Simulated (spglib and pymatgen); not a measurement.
# CsPr2Ag3Te5 in Cmcm

Space group Cmcm (No. 63); a = 4.7610 Å, b = 16.4953 Å, c = 19.0532 Å, α = 90.00°, β = 90.00°, γ = 90.00°

| atom | site | symmetry | x | y | z |
|---|---|---|---|---|---|
| Cs | 4c | m2m | 0.0000 | 0.5601 | 0.2500 |
| Pr | 8f | m.. | 0.0000 | 0.3089 | 0.0931 |
| Ag | 4c | m2m | 0.0000 | 0.1585 | 0.7500 |
| Ag | 8f | m.. | 0.0000 | 0.0849 | 0.0306 |
| Te | 8f | m.. | 0.0000 | 0.0614 | 0.6192 |
| Te | 8f | m.. | 0.0000 | 0.6755 | 0.0729 |
| Te | 4c | m2m | 0.0000 | 0.2464 | 0.2500 |

Q: Do the factor-group analysis of the Γ-point phonons.

A: Point group mmm, 22 atoms in the primitive cell, 66 modes. Γ = 11Ag + 7B1g + 4B2g + 11B3g + 4Au + 11B1u + 11B2u + 7B3u. Acoustic: B1u + B2u + B3u. IR active: 10B1u + 10B2u + 6B3u. Raman active: 11Ag + 7B1g + 4B2g + 11B3g. Silent: 4Au. (Labels as in phonopy's character tables, standard setting.)

Structure: Materials Project mp-1190295, relaxed with DFT. By spglib and pymatgen, symprec 0.01 Å.
